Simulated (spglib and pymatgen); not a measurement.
The cell below is in an arbitrary setting: basis, origin, orientation and order of atoms are not standard.

```
CELL_PARAMETERS angstrom
      6.30571     0.01617    -7.50813
     12.84698     2.24717    -6.48260
      3.57153    -3.50978    -2.39469
ATOMIC_POSITIONS crystal
  O  0.49258 0.11645 0.39060
  O  0.35158 0.97915 0.04620
  O  0.93718 0.55185 0.21150
  O  0.44938 0.71145 0.18620
  O  0.22998 0.82245 0.76710
  O  0.71198 0.00545 0.80970
  O  0.59038 0.84875 0.53060
  O  0.81888 0.39395 0.93560
  O  0.66498 0.25275 0.65680
  O  0.10138 0.67155 0.48390
  O  0.27698 0.57515 0.92000
  O  0.84058 0.15635 0.09290
  O  0.00478 0.27605 0.36530
  O  0.12308 0.43395 0.64120
  V  0.30578 0.17275 0.87970
  V  0.81378 0.66955 0.87940
  V  0.93068 0.82735 0.13420
  V  0.12818 0.15835 0.69740
  V  0.63618 0.65515 0.69710
  V  0.51058 0.49875 0.45030
  V  0.01128 0.00055 0.44260
  V  0.43138 0.32915 0.12650
```

Q: What is the symmetry of this crystal? Give space group, standard cell and sites.

A: Triclinic, point group -1, Pearson symbol aP22; the primitive cell holds 22 atoms. Sites, in one of the equivalent choices of origin:

Space group P-1 (No. 2); a = 5.5506 Å, b = 6.7864 Å, c = 6.9869 Å, α = 64.37°, β = 70.30°, γ = 75.18°

```json
[
 {"atom": "V", "site": "2i", "symmetry": "1", "x": "0.1894", "y": "0.0984", "z": "0.2556"},
 {"atom": "V", "site": "2i", "symmetry": "1", "x": "0.2811", "y": "0.6269", "z": "0.5866"},
 {"atom": "V", "site": "2i", "symmetry": "1", "x": "0.2863", "y": "0.6244", "z": "0.0848"},
 {"atom": "V", "site": "2i", "symmetry": "1", "x": "0.1849", "y": "0.0936", "z": "0.7588"},
 {"atom": "O", "site": "2i", "symmetry": "1", "x": "0.7964", "y": "0.0542", "z": "0.4348"},
 {"atom": "O", "site": "2i", "symmetry": "1", "x": "0.1737", "y": "0.7759", "z": "0.2975"},
 {"atom": "O", "site": "2i", "symmetry": "1", "x": "0.0249", "y": "0.1721", "z": "0.0200"},
 {"atom": "O", "site": "2i", "symmetry": "1", "x": "0.0835", "y": "0.3880", "z": "0.2576"},
 {"atom": "O", "site": "2i", "symmetry": "1", "x": "0.5272", "y": "0.1041", "z": "0.1379"},
 {"atom": "O", "site": "2i", "symmetry": "1", "x": "0.5988", "y": "0.4672", "z": "0.1612"},
 {"atom": "O", "site": "2i", "symmetry": "1", "x": "0.3538", "y": "0.3325", "z": "0.5915"}
]
```

Structure: Materials Project mp-555597, relaxed with DFT. Worked out with spglib and pymatgen to 0.01 Å.
